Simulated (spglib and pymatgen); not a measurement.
**Pr3Mn2Sb3O14 structure problem**

```
CELL_PARAMETERS angstrom
      3.80723     2.19811     5.96411
     -3.80723     2.19811     5.96411
      0.00000    -4.39621     5.96411
ATOMIC_POSITIONS crystal
  Pr 0.50000 0.50000 0.00000
  Pr 0.00000 0.50000 0.50000
  Pr 0.50000 0.00000 0.50000
  Mn 0.00000 0.00000 0.00000
  Mn 0.50000 0.50000 0.50000
  Sb 0.00000 0.00000 0.50000
  Sb 0.50000 0.00000 0.00000
  Sb 0.00000 0.50000 0.00000
  O  0.61518 0.61518 0.61518
  O  0.38482 0.38482 0.38482
  O  0.31958 0.92022 0.31958
  O  0.68042 0.07978 0.68042
  O  0.31958 0.31958 0.92022
  O  0.68042 0.68042 0.07978
  O  0.92022 0.31958 0.31958
  O  0.07978 0.68042 0.68042
  O  0.90935 0.35358 0.90935
  O  0.09065 0.64642 0.09065
  O  0.90935 0.90935 0.35358
  O  0.09065 0.09065 0.64642
  O  0.35358 0.90935 0.90935
  O  0.64642 0.09065 0.09065
```

Problem. Determine the space group and list the independent atoms.

Solution. Trigonal, point group -3m, Pearson symbol hR22; the primitive cell holds 22 atoms. Sites, in one of the equivalent choices of origin:

Space group R-3m, hexagonal axes (No. 166); a = 7.614 Å, b = 7.614 Å, c = 17.892 Å, α = 90.00°, β = 90.00°, γ = 120.00°

| atom | site | symmetry | x | y | z |
|---|---|---|---|---|---|
| Pr | 9e | .2/m | 0.0000 | 0.5000 | 0.0000 |
| Mn | 3a | -3m | 0.0000 | 0.0000 | 0.0000 |
| Mn | 3b | -3m | 0.0000 | 0.0000 | 0.5000 |
| Sb | 9d | .2/m | 0.5000 | 0.5000 | 0.5000 |
| O | 6c | 3m | 0.0000 | 0.0000 | 0.3848 |
| O | 18h | .m | 0.1331 | 0.2662 | 0.1865 |
| O | 18h | .m | 0.2962 | 0.1481 | 0.0574 |

Coordinates from mp-1192218 of the Materials Project (computed, not measured). (spglib and pymatgen; tolerance 0.01 Å.)
